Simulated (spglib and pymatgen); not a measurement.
## Tb(Mo₃Se₄)₂ in R-3

```cif
data_Mo18Se24Tb3
_chemical_formula_sum 'Tb3 Mo18 Se24'
_space_group_name_H-M_alt 'R-3 :H'
_space_group_IT_number 148
_space_group_name_Hall '-R 3'
_cell_length_a 9.52237
_cell_length_b 9.52237
_cell_length_c 11.91783
_cell_angle_alpha 90.000
_cell_angle_beta 90.000
_cell_angle_gamma 120.000
loop_
_atom_site_label
_atom_site_type_symbol
_atom_site_symmetry_multiplicity
_atom_site_Wyckoff_symbol
_atom_site_fract_x
_atom_site_fract_y
_atom_site_fract_z
_atom_site_occupancy
Tb1 Tb 3 a 0.00000 0.00000 0.00000 1
Mo1 Mo 18 f 0.01729 0.17130 0.40545 1
Se1 Se 6 c 0.00000 0.00000 0.23716 1
Se2 Se 18 f 0.37825 0.00638 0.25013 1
```

Q: Can this crystal be polar, piezoelectric or chiral, and how many independent tensor components has it?

A: 
```
Quantity                                                                                                              Value
------------------------  -------------------------------------------------------------------------------------------------
Point group                                                                                                              -3
Centre of inversion                                                                                                     yes
Chiral (Sohncke) group                                                                                                   no
Spontaneous polarisation                                                                                          forbidden
Dielectric tensor                                                                     2 independent; non-zero ε11, ε22, ε33
Piezoelectric tensor                                                                                               all zero
Elastic tensor            7 independent; non-zero C11, C12, C13, C14, C15, C22, C23, C24, C25, C33, C44, C46, C55, C56, C66
```

(Cartesian frame: a along x, b in the xy plane; Voigt indices.)

Coordinates from mp-1104522 of the Materials Project (computed, not measured). Analysis: spglib and pymatgen, 0.01 Å.
